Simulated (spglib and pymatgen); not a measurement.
## YSiRu in Pnma

Space group Pnma (No. 62); a = 6.9976 Å, b = 4.3260 Å, c = 7.0804 Å, α = β = γ = 90.00°

```
atom  site  symmetry       x       y       z
----  ----  --------  ------  ------  ------
Y       4c       .m.  0.0139  0.7500  0.1868
Si      4c       .m.  0.3056  0.2500  0.1060
Ru      4c       .m.  0.1521  0.2500  0.4325
```

### Question
Generate every atomic position in the conventional cell.

### Answer
12 atoms, in fractional coordinates:

| atom | x | y | z |
|---|---|---|---|
| Y | 0.0139 | 0.7500 | 0.1868 |
| Y | 0.4861 | 0.2500 | 0.6868 |
| Y | 0.5139 | 0.7500 | 0.3132 |
| Y | 0.9861 | 0.2500 | 0.8132 |
| Si | 0.1944 | 0.7500 | 0.6060 |
| Si | 0.3056 | 0.2500 | 0.1060 |
| Si | 0.6944 | 0.7500 | 0.8940 |
| Si | 0.8056 | 0.2500 | 0.3940 |
| Ru | 0.1521 | 0.2500 | 0.4325 |
| Ru | 0.3479 | 0.7500 | 0.9325 |
| Ru | 0.6521 | 0.2500 | 0.0675 |
| Ru | 0.8479 | 0.7500 | 0.5675 |

Structure: Materials Project mp-21069, relaxed with DFT. By spglib and pymatgen, symprec 0.01 Å.
